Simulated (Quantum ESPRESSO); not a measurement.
## Quick settings and what they miss: ScZn3 (P1, 8 atoms in the cell)

Self-consistent single point.

```
CELL_PARAMETERS angstrom
      5.86550     0.00000     0.00000
     -2.93275     5.07967     0.00000
      0.00000     0.00000     4.33311
ATOMIC_POSITIONS crystal
  Sc 0.33604 0.66594 0.73966
  Sc 0.66349 0.32789 0.25217
  Zn 0.83633 0.68429 0.75062
  Zn 0.15056 0.31168 0.25746
  Zn 0.15448 0.84277 0.26167
  Zn 0.84632 0.16471 0.75035
  Zn 0.32097 0.15775 0.73441
  Zn 0.69182 0.84497 0.25365
```

Method of the run: PBEsol, PSlibrary PAW (PBE) pseudopotentials (plane waves; Quantum ESPRESSO).

Base settings: ecutwfc = 55 Ry; ecutrho = 440 Ry; occupations = smearing; smearing = mp; degauss = 0.019992 Ry; input_dft = pbesol; potentials = {Sc: Sc.pbe-spn-kjpaw_psl.1.0.0.UPF, Zn: Zn.pbe-dn-kjpaw_psl.1.0.0.UPF}; K_POINTS = automatic 3 3 4 0 0 0; conv_thr = 1e-09 Ry.

Tight run (finer mesh or higher cutoff; not a proven limit): ecutwfc: 55 Ry → 77 Ry; ecutrho: 440 Ry → 616 Ry; conv_thr: 1e-09 Ry → 7.3e-11 Ry; K_POINTS: automatic 3 3 4 0 0 0 → automatic 5 5 6 0 0 0. It gave Fermi level (on the code's own zero) 11.16 eV; pressure -2.25 GPa; largest force (vector length) 0.541 eV/Å.

Quick runs, as changes from the base:
- A: the base itself
- B: ecutwfc: 55 Ry → 33 Ry; ecutrho: 440 Ry → 264 Ry; conv_thr: 1e-09 Ry → 7.3e-06 Ry; K_POINTS: automatic 3 3 4 0 0 0 → automatic 3 3 3 0 0 0
- C: ecutwfc: 55 Ry → 38 Ry; ecutrho: 440 Ry → 304 Ry; smearing: mp → gauss; degauss: 0.019992 Ry → 0.036749 Ry; input_dft: pbesol → default; pseudopotentials: {Sc: Sc.pbe-spn-kjpaw_psl.1.0.0.UPF, Zn: Zn.pbe-dn-kjpaw_psl.1.0.0.UPF} → {Sc: Sc.pz-spn-kjpaw_psl.1.0.0.UPF, Zn: Zn.pz-dn-kjpaw_psl.1.0.0.UPF}; K_POINTS: automatic 3 3 4 0 0 0 → automatic 4 4 4 1 1 1 [LDA (PZ)]
- D: ecutwfc: 55 Ry → 28 Ry; ecutrho: 440 Ry → 224 Ry; K_POINTS: automatic 3 3 4 0 0 0 → automatic 2 2 2 0 0 0
- E: ecutwfc: 55 Ry → 28 Ry; ecutrho: 440 Ry → 224 Ry; smearing: mp → cold; degauss: 0.019992 Ry → 0.0147 Ry; conv_thr: 1e-09 Ry → 7.3e-06 Ry; K_POINTS: automatic 3 3 4 0 0 0 → automatic 4 4 4 0 0 0

Energies are extrapolated to zero smearing width, which holds to low order in the width alone (under cold and Methfessel-Paxton smearing the free energy itself is taken).

Dashes: pressure of B, E, not trusted under this conv_thr with d or f elements; energy of C, another energy zero.

† marks runs with another functional, U, potentials or spin treatment: their distance from the tight run is not a convergence error alone.

The count of work is k-points × plane waves × bands × iterations; it is no time. Core times come from one kind of shared machine and are given to one figure; runs under 30 s give none.

The starting cell comes from a database of computed structures (which also holds hypothetical and non-ambient phases and stackings), without a prior relaxation at this level. Its atoms were displaced at random from the sites of space group no. 194. In the base run, with a pressure of about -4 GPa the cell is away from its equilibrium volume at this level. Without a gap this mesh is coarse (it stands for a supercell whose shortest vector is 17 Å).

| run | energy less tight (meV/atom) | pressure less tight (GPa) | largest miss in a force vector (eV/Å) | count of work / tight | core time / tight (rough) |
|---|---|---|---|---|---|
| A | 17.6 | -1.57 | 0.029 | 0.13 | 0.2 |
| B | 370.8 | – | 0.136 | 0.030 | 0.05 |
| C† | – | -6.67 | 0.055 | 0.37 | 0.4 |
| D | 2109.6 | -127.36 | 0.217 | 0.020 | 0.04 |
| E | 2098.7 | – | 0.146 | 0.052 | 0.06 |

Among the runs at the tight run's level, the energy misses run from 17.6 to 2109.6 meV/atom.

Left out of this page: 1 run of the series outside the window shown, repeating another row's setting, or not comparable.
